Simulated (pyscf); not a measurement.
HO–Si(OH)(OH)–OH (SMILES O[Si](O)(O)O) + H₃C–CH₂–OH (SMILES CCO) → H₃C–CH₂–O–Si(OH)(OH)–OH (SMILES CCO[Si](O)(O)O) + H₂O (SMILES O), a four-centre exchange (singlet surface; O–Si, H–O broken, O–Si, H–O formed). Single points on ωB97X-D3(BJ)/def2-SVP structures (PySCF, gas phase). Energies in kcal/mol from the separated reactants.

Small-basis levels: PySCF, no dispersion term, spherical d functions. AM1 to PM7: differences of heats of formation from MOPAC, which are fitted to 298 K values and so differ in kind from electronic energies by zero-point and thermal terms. GFN2-xTB: tblite. Cost: rough CPU time at the saddle relative to B3LYP/6-31G*, from one job on a shared machine.

```tsv
level	barrier	reaction energy	cost
SVWN5/6-31G*	-3.3	+0.4	1
B3LYP/STO-3G	-13.3	+2.6	0.5
M06-2X/6-31G*	13.9	-0.1	3
B3LYP/def2-SVP	17.1	+2.0	1
GFN2-xTB	32.4	+0.4	–
AM1	24.1	+5.3	–
PM3	42.8	+3.9	–
ωB97M-D3(BJ)/def2-TZVP	21.0	+0.2	–
```

Against the last row the barrier runs from -34.3 (B3LYP/STO-3G) to +21.8 kcal/mol (PM3). At SVWN5/6-31G*, B3LYP/STO-3G this geometry lies under one side, so the entry may be no barrier of that level: it is a single point on another level's saddle. ωB97M-D3(BJ)/def2-TZVP has limits of its own. On the reactant side the descent ends in a bound adduct (not fully relaxed), 10.4 kcal/mol under the separated species and 30.9 kcal/mol under the saddle at ωB97X-D3(BJ)/def2-TZVP. On the product side the descent ends in a bound adduct (not fully relaxed), 8.2 kcal/mol under the separated species and 29.3 kcal/mol under the saddle at ωB97X-D3(BJ)/def2-TZVP. One saddle was located; it need not be the lowest between these sides.
